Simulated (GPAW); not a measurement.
**Sc2NO2 MXene monolayer in an electric field**

How does Sc2NO2 MXene monolayer screen a perpendicular field?

Calculated with GPAW 26.7.0; GPAW, PAW setups; layer in a repeated cell with vacuum, relaxation of atoms and in-plane cell, in the first sound run; inputs show where later runs differ.

### Step 1. Set-up

The cell holds 5 atoms: 2 O, 2 Sc and 1 N. Its edges and angles: a = 3.155 Å, b = 3.155 Å, c = 20.922 Å, α = 90.0°, β = 90.0°, γ = 120.0°. Vacuum lies along c.

### Step 2. Relaxing the atoms

The atoms are relaxed first, since the surface dipole, and with it the work function, follows the positions of the outer layers.

File run.py:

```python
import json
import numpy as np
from ase import Atoms
from ase.filters import FrechetCellFilter
from ase.optimize import BFGS
from gpaw import GPAW, PW

slab = Atoms(
    ['O', 'Sc', 'N', 'Sc', 'O'],
    positions=[
        [-0.00000, 1.82130, 8.00000],
        [1.57729, 0.91065, 9.21613],
        [0.00000, 0.00000, 10.46084],
        [-0.00000, 1.82130, 11.70556],
        [1.57729, 0.91065, 12.92169]],
    cell=[[3.15458, 0.0, 0.0], [-1.57729, 2.73195, 0.0], [0.0, 0.0, 20.9217]],
    pbc=[True, True, True])

slab.calc = GPAW(mode=PW(600), xc='PBE', kpts={'size': (12, 12, 1), 'gamma': True},
                 occupations={'name': 'fermi-dirac', 'width': 0.05}, nbands='160%',
                 convergence={'density': 1e-05}, maxiter=200,
                 symmetry={'tolerance': 1e-3}, txt='slab.txt')
result = {}
# The in-plane cell is free; stress needs a cell that repeats along all three vectors
path = []
opt = BFGS(FrechetCellFilter(slab, mask=[1, 1, 0, 0, 0, 1]), maxstep=0.2)
opt.attach(lambda: path.append((slab.get_potential_energy(), slab.positions.tolist(), slab.get_forces().tolist())))
result['relaxed'] = bool(opt.run(fmax=0.02, steps=45))
result['path'] = path
result['cell'] = slab.cell.tolist()
print('in-plane lattice', slab.cell.cellpar().round(4)[[0, 1, 5]])
energy = slab.get_potential_energy()
fermi = slab.calc.get_fermi_level()
v = slab.calc.get_electrostatic_potential().mean((0, 1)) - fermi
n = slab.calc.get_pseudo_density().mean((0, 1))
L = slab.cell[2, 2]
z = np.arange(len(v)) * L / len(v)
low, high = slab.positions[:, 2].min(), slab.positions[:, 2].max()
below, above = np.interp([low - 5.8, high + 5.8], z, v)
slopes = [np.interp(x, z, np.gradient(v, z)) for x in (low - 5.8, high + 5.8)]
eps = np.array([[slab.calc.get_eigenvalues(k, s) for k in range(len(slab.calc.get_ibz_k_points()))]
                for s in range(slab.calc.get_number_of_spins())]) - fermi
top, bottom = eps[eps < 0].max(), eps[eps > 0].min()
dipole = slab.get_dipole_moment()[2]
print(f'energy {energy:.4f} eV, Fermi level {fermi:.4f} eV, dipole {dipole:.5f} e A')
print(f'potential 5.8 A off the faces, from the Fermi level: lower {below:.4f} eV, upper {above:.4f} eV')
print(f'slope of the potential there: lower {slopes[0]:.5f}, upper {slopes[1]:.5f} eV/A')
print(f'nearest levels on the mesh: {top:.4f} and {bottom:.4f} eV')
print('magnetic moment', round(slab.get_magnetic_moment(), 3))
result.update(energy=energy, fermi=fermi, dipole=dipole, below=below, above=above, slopes=slopes, edges=[top, bottom],
              z=z.tolist(), v=v.tolist(), n=n.tolist(), positions=slab.positions.tolist(),
              forces=slab.get_forces(apply_constraint=False).tolist(), moments=slab.get_magnetic_moments().tolist())
json.dump(result, open('result.json', 'w'))
```

Run with:

```
> OMP_NUM_THREADS=1 OPENBLAS_NUM_THREADS=1 python run.py
```

The program printed:

```text
Step          Energy          fmax
BFGS:    0      -38.074000        4.684699
BFGS:    1      -38.834691        3.156777
BFGS:    2      -39.572883        0.423446
BFGS:    3      -39.583332        0.373000
BFGS:    4      -39.652715        0.230144
BFGS:    5      -39.666488        0.171435
BFGS:    6      -39.671743        0.109022
BFGS:    7      -39.676364        0.142362
BFGS:    8      -39.681031        0.134528
BFGS:    9      -39.682185        0.066426
BFGS:   10      -39.680905        0.017724
in-plane lattice [  3.1992   3.1992 120.    ]
energy -39.6691 eV, Fermi level -3.4891 eV, dipole -0.00015 e A
potential 5.8 A off the faces, from the Fermi level: lower 7.4549 eV, upper 7.4557 eV
slope of the potential there: lower -0.00064, upper 0.00033 eV/A
nearest levels on the mesh: -0.0193 and 0.0065 eV
magnetic moment 0.0
```

It took 14 min on 1 thread of Arm Neoverse V1, shared host; peak memory 0.43 GiB.

This step gave:

| Property | Result |
| --- | --- |
| dipole along the normal | -1.54e-4 e·Å |
| levels nearest the Fermi level on the mesh | -0.01929, 0.006510 eV from the Fermi level |

Electrostatic potential energy of an electron (without an applied field's), less the Fermi level, planar mean against z:

```csv
z (Å),"electrostatic potential energy of an electron (without an applied field's), less the Fermi level, planar mean (eV)"
0,7.46
1,7.46
2,7.46
3,7.45
4,7.45
5,7.45
6,7.44
7,7.09
8,-4.29
9,-13.7
10,-1.50
11,-1.29
12,-13.4
13,-1.77
14,7.18
15,7.44
16,7.45
17,7.46
18,7.46
19,7.46
20,7.46
```

The pseudo valence density, planar mean oscillates, so the rows of the table below give means over windows of 0.5 Å about each position, cut where the curve ends. Its maxima inside the range that stand out by 2 % of the span (Å: e/Å³): 9.07: 1.33, 10.46: 0.620, 11.86: 1.33. Its minima: 9.76: 0.348, 11.16: 0.348.

Pseudo valence density, planar mean against z; means over each step:

```csv
z (Å),"pseudo valence density, planar mean (e/Å³)"
5.0,3.0e-5
5.5,1.6e-4
6.0,8.8e-4
6.5,0.00496
7.0,0.0295
7.5,0.181
8.0,0.673
8.5,0.985
9.0,1.23
9.5,0.606
10.0,0.442
10.5,0.587
11.0,0.418
11.5,0.725
12.0,1.22
12.5,0.954
13.0,0.592
13.5,0.131
14.0,0.0217
14.5,0.00379
15.0,6.9e-4
15.5,1.3e-4
```

The relaxation lowered the energy of the cell by 1.61 eV (energies extrapolated to zero smearing; the optimiser's log prints free energies). The largest force left on a free atom is 0.018 eV/Å.

### Step 3. Plane waves, PBE

With the geometry fixed, the planar mean of the potential gives the vacuum level on each side.

This step: GPAW, PAW setups; slab in vacuum (GPAW 26.7.0).

The cell differs from the one that the last finished run ended in (c 20.922 → 20.479 Å).

run.py, as its differences from that of step 2:

```diff
@@ -3,4 +3,2 @@
 from ase import Atoms
-from ase.filters import FrechetCellFilter
-from ase.optimize import BFGS
 from gpaw import GPAW, PW
@@ -10,23 +8,16 @@
     positions=[
-        [-0.00000, 1.82130, 8.00000],
-        [1.57729, 0.91065, 9.21613],
-        [0.00000, 0.00000, 10.46084],
-        [-0.00000, 1.82130, 11.70556],
-        [1.57729, 0.91065, 12.92169]],
-    cell=[[3.15458, 0.0, 0.0], [-1.57729, 2.73195, 0.0], [0.0, 0.0, 20.9217]],
-    pbc=[True, True, True])
+        [0.00000, 1.84709, 8.00000],
+        [1.59962, 0.92354, 8.80792],
+        [0.00000, 0.00000, 10.23949],
+        [0.00000, 1.84709, 11.67108],
+        [1.59962, 0.92354, 12.47899]],
+    cell=[[3.19925, -0.0, 0.0], [-1.59962, 2.77063, 0.0], [0.0, 0.0, 20.479]],
+    pbc=[True, True, False])
 
-slab.calc = GPAW(mode=PW(600), xc='PBE', kpts={'size': (12, 12, 1), 'gamma': True},
+slab.calc = GPAW(mode=PW(500), xc='PBE', kpts={'size': (12, 12, 1), 'gamma': True},
                  occupations={'name': 'fermi-dirac', 'width': 0.05}, nbands='160%',
                  convergence={'density': 1e-05}, maxiter=200,
+                 poissonsolver={'dipolelayer': 'xy'},
                  symmetry={'tolerance': 1e-3}, txt='slab.txt')
 result = {}
-# The in-plane cell is free; stress needs a cell that repeats along all three vectors
-path = []
-opt = BFGS(FrechetCellFilter(slab, mask=[1, 1, 0, 0, 0, 1]), maxstep=0.2)
-opt.attach(lambda: path.append((slab.get_potential_energy(), slab.positions.tolist(), slab.get_forces().tolist())))
-result['relaxed'] = bool(opt.run(fmax=0.02, steps=45))
-result['path'] = path
-result['cell'] = slab.cell.tolist()
-print('in-plane lattice', slab.cell.cellpar().round(4)[[0, 1, 5]])
 energy = slab.get_potential_energy()
```

The program printed:

```text
energy -38.5750 eV, Fermi level -3.3911 eV, dipole -0.00009 e A
potential 5.8 A off the faces, from the Fermi level: lower 7.4472 eV, upper 7.4494 eV
slope of the potential there: lower -0.00095, upper 0.00095 eV/A
nearest levels on the mesh: -0.0162 and 0.0033 eV
magnetic moment 0.0
```

It took 74 s on 1 thread; peak memory 0.25 GiB.

Numbers from this step:

```
dipole along the normal                    : -9.15e-5 e·Å
levels nearest the Fermi level on the mesh : -0.01621, 0.003268 eV from the Fermi level
upper work function                        : 7.449 eV
lower work function                        : 7.447 eV
```

Electrostatic potential energy of an electron (without an applied field's), less the Fermi level, planar mean against z:

z (Å), electrostatic potential energy of an electron (without an applied field's), less the Fermi level, planar mean (eV) and a bar from the least value:
```
        0        7.4 ##############################
        1        7.4 ##############################
        2        7.4 ##############################
        3        7.4 ##############################
        4        7.4 ##############################
        5        7.4 ##############################
        6        7.4 ##############################
        7        6.7 #############################
        8      -10.2 ###
        9      -11.9 
       10       -4.6 ###########
       11       -2.8 ##############
       12      -11.3 #
       13        3.2 #######################
       14        7.3 ##############################
       15        7.4 ##############################
       16        7.4 ##############################
       17        7.4 ##############################
       18        7.4 ##############################
       19        7.4 ##############################
       20        7.4 ##############################
```

The pseudo valence density, planar mean oscillates, so the rows of the table below give means over windows of 0.5 Å about each position, cut where the curve ends. Its maxima inside the range that stand out by 2 % of the span (Å: e/Å³): 8.72: 1.34, 10.24: 0.616, 11.76: 1.34. Its minima: 9.48: 0.361, 11.00: 0.361.

Pseudo valence density, planar mean against z; means over each step:

z (Å), pseudo valence density, planar mean (e/Å³) and a bar:
```
      5.0       0.00 
      5.5       0.00 
      6.0       0.00 
      6.5       0.01 
      7.0       0.07 ##
      7.5       0.36 ##########
      8.0       0.86 #######################
      8.5       1.12 ##############################
      9.0       1.03 ############################
      9.5       0.43 ############
     10.0       0.53 ##############
     10.5       0.53 ##############
     11.0       0.44 ############
     11.5       1.05 ############################
     12.0       1.10 ##############################
     12.5       0.85 #######################
     13.0       0.34 #########
     13.5       0.06 ##
     14.0       0.01 
     14.5       0.00 
     15.0       0.00 
     15.5       0.00
```

Force by atom:

```csv
atom,x (eV/Å),y (eV/Å),z (eV/Å),size
O1,0.0000,0.0000,-0.0683,0.0683
Sc2,0.0000,0.0000,0.0005,0.0005
N3,0.0000,0.0000,0.0000,0.0000
Sc4,0.0000,0.0000,-0.0005,0.0005
O5,0.0000,0.0000,0.0683,0.0683
```

The potential is flat to 9.5e-4 eV/Å where it is read, so the vacuum is wide enough.

### Step 4. In a field

A uniform field along the normal polarises the slab; the atoms stay fixed, so this is the electronic response alone.

run.py, as its differences from that of step 3:

```diff
@@ -4,2 +4,3 @@
 from gpaw import GPAW, PW
+from gpaw.external import ConstantElectricField
 
@@ -20,2 +21,3 @@
                  poissonsolver={'dipolelayer': 'xy'},
+                 external=ConstantElectricField(-0.2, [0, 0, 1]),
                  symmetry={'tolerance': 1e-3}, txt='slab.txt')
```

The program printed:

```text
energy -38.5803 eV, Fermi level -3.3916 eV, dipole -0.05416 e A
potential 5.8 A off the faces, from the Fermi level: lower 6.8965 eV, upper 8.0020 eV
slope of the potential there: lower -0.00096, upper 0.00095 eV/A
nearest levels on the mesh: -0.0163 and 0.0033 eV
magnetic moment 0.0
```

Wall time 5.5 min (1 thread); peak memory 0.51 GiB.

This step gave:

- dipole along the normal: -0.05416 e·Å
- levels nearest the Fermi level on the mesh: -0.01628, 0.003338 eV from the Fermi level
- potential below the slab, the applied field's own ramp left out: 6.897 eV from the Fermi level
- potential above the slab, the applied field's own ramp left out: 8.002 eV from the Fermi level

The electrostatic potential energy of an electron (without an applied field's), less the Fermi level, planar mean by z:

```csv
z (Å),"electrostatic potential energy of an electron (without an applied field's), less the Fermi level, planar mean (eV)"
0.0,7.45
0.5,6.90
1.0,6.90
1.5,6.90
2.0,6.90
2.5,6.90
3.0,6.90
3.5,6.90
4.0,6.89
4.5,6.89
5.0,6.89
5.5,6.89
6.0,6.87
6.5,6.76
7.0,6.14
7.5,2.37
8.0,-10.6
8.5,-11.8
9.0,-12.1
9.5,-2.73
10.0,-4.66
10.5,-4.11
11.0,-2.68
11.5,-12.0
12.0,-10.9
12.5,-9.53
13.0,3.68
13.5,7.25
14.0,7.86
14.5,7.97
15.0,7.99
15.5,8.00
16.0,8.00
16.5,8.00
17.0,8.00
17.5,8.00
18.0,8.00
18.5,8.00
19.0,8.00
19.5,8.00
20.0,8.00
```

Force by atom:

```csv
atom,x (eV/Å),y (eV/Å),z (eV/Å),size
O1,0.000,0.000,-0.016,0.016
Sc2,0.000,0.000,-0.059,0.059
N3,0.000,0.000,0.012,0.012
Sc4,0.000,0.000,-0.061,0.061
O5,0.000,0.000,0.123,0.123
```

The dipole is now -0.0542 e Å, against -9.1e-5 in the run without a field.

### Step 5. Field on

run.py, as its differences from that of step 4:

```diff
@@ -21,3 +21,3 @@
                  poissonsolver={'dipolelayer': 'xy'},
-                 external=ConstantElectricField(-0.2, [0, 0, 1]),
+                 external=ConstantElectricField(-0.1, [0, 0, 1]),
                  symmetry={'tolerance': 1e-3}, txt='slab.txt')
```

The program printed:

```text
energy -38.5763 eV, Fermi level -3.3912 eV, dipole -0.02708 e A
potential 5.8 A off the faces, from the Fermi level: lower 7.1722 eV, upper 7.7249 eV
slope of the potential there: lower -0.00095, upper 0.00095 eV/A
nearest levels on the mesh: -0.0162 and 0.0033 eV
magnetic moment 0.0
```

It took 5.4 min on 1 thread; peak memory 0.52 GiB.

This step gave:

```yaml
dipole_along_the_normal: -0.02708 e·Å
levels_nearest_the_fermi_level_on_the_mesh: -0.01623, 0.003285 eV from the Fermi level
potential_below_the_slab_the_applied_field_s_own_ramp_left_out: 7.172 eV from the Fermi level
potential_above_the_slab_the_applied_field_s_own_ramp_left_out: 7.725 eV from the Fermi level
```

The electrostatic potential energy of an electron (without an applied field's), less the Fermi level, planar mean by z:

```csv
z (Å),"electrostatic potential energy of an electron (without an applied field's), less the Fermi level, planar mean (eV)"
0,7.45
1,7.17
2,7.17
3,7.17
4,7.17
5,7.17
6,7.14
7,6.41
8,-10.4
9,-12.0
10,-4.63
11,-2.75
12,-11.1
13,3.43
14,7.59
15,7.72
16,7.72
17,7.72
18,7.72
19,7.73
20,7.73
```

Force by atom:

```csv
atom,x (eV/Å),y (eV/Å),z (eV/Å),size
O1,-0.0001,0.0001,-0.0423,0.0423
Sc2,0.0001,-0.0001,-0.0295,0.0295
N3,0.0000,0.0000,0.0065,0.0065
Sc4,-0.0001,0.0001,-0.0309,0.0309
O5,0.0001,-0.0001,0.0956,0.0956
```

The dipole is now -0.0271 e Å, against -9.1e-5 in the run without a field.

### Step 6. In a field

run.py, as its differences from that of step 5:

```diff
@@ -21,3 +21,3 @@
                  poissonsolver={'dipolelayer': 'xy'},
-                 external=ConstantElectricField(-0.1, [0, 0, 1]),
+                 external=ConstantElectricField(-0.05, [0, 0, 1]),
                  symmetry={'tolerance': 1e-3}, txt='slab.txt')
```

The program printed:

```text
energy -38.5752 eV, Fermi level -3.3912 eV, dipole -0.01354 e A
potential 5.8 A off the faces, from the Fermi level: lower 7.3102 eV, upper 7.5866 eV
slope of the potential there: lower -0.00095, upper 0.00095 eV/A
nearest levels on the mesh: -0.0162 and 0.0033 eV
magnetic moment 0.0
```

The job ended after 5.5 min (1 thread; peak memory 0.51 GiB).

Electrostatic potential energy of an electron (without an applied field's), less the Fermi level, planar mean against z:

z (Å), electrostatic potential energy of an electron (without an applied field's), less the Fermi level, planar mean (eV) and a bar from the least value:
```
      0.0        7.4 ##############################
      0.5        7.3 ##############################
      1.0        7.3 ##############################
      1.5        7.3 ##############################
      2.0        7.3 ##############################
      2.5        7.3 ##############################
      3.0        7.3 ##############################
      3.5        7.3 ##############################
      4.0        7.3 ##############################
      4.5        7.3 ##############################
      5.0        7.3 ##############################
      5.5        7.3 ##############################
      6.0        7.3 ##############################
      6.5        7.2 #############################
      7.0        6.5 ############################
      7.5        2.7 #######################
      8.0      -10.3 ###
      8.5      -11.6 #
      9.0      -12.0 
      9.5       -2.6 ##############
     10.0       -4.6 ###########
     10.5       -4.1 ############
     11.0       -2.8 ##############
     11.5      -12.1 
     12.0      -11.2 #
     12.5       -9.8 ###
     13.0        3.3 ########################
     13.5        6.9 #############################
     14.0        7.5 ##############################
     14.5        7.6 ##############################
     15.0        7.6 ##############################
     15.5        7.6 ##############################
     16.0        7.6 ##############################
     16.5        7.6 ##############################
     17.0        7.6 ##############################
     17.5        7.6 ##############################
     18.0        7.6 ##############################
     18.5        7.6 ##############################
     19.0        7.6 ##############################
     19.5        7.6 ##############################
     20.0        7.6 ##############################
```

### Step 7. Field on

run.py, as its differences from that of step 6:

```diff
@@ -21,3 +21,3 @@
                  poissonsolver={'dipolelayer': 'xy'},
-                 external=ConstantElectricField(-0.05, [0, 0, 1]),
+                 external=ConstantElectricField(0.05, [0, 0, 1]),
                  symmetry={'tolerance': 1e-3}, txt='slab.txt')
```

The program printed:

```text
energy -38.5752 eV, Fermi level -3.3912 eV, dipole 0.01355 e A
potential 5.8 A off the faces, from the Fermi level: lower 7.5867 eV, upper 7.3101 eV
slope of the potential there: lower -0.00095, upper 0.00095 eV/A
nearest levels on the mesh: -0.0162 and 0.0033 eV
magnetic moment 0.0
```

Run time: 5.5 min. Hardware: 1 thread; peak memory 0.52 GiB.

[end of part 1 of 2]

[Logs are printed without paths, hosts, clocks, repeated set-up lines and the standing remarks that a program may print on its own settings, such as how far it seeks lower states.]

[Hosts, paths, dates, database ids (printed as entryN), source tags and the programs' standing remarks are cut or masked in the printed files.]
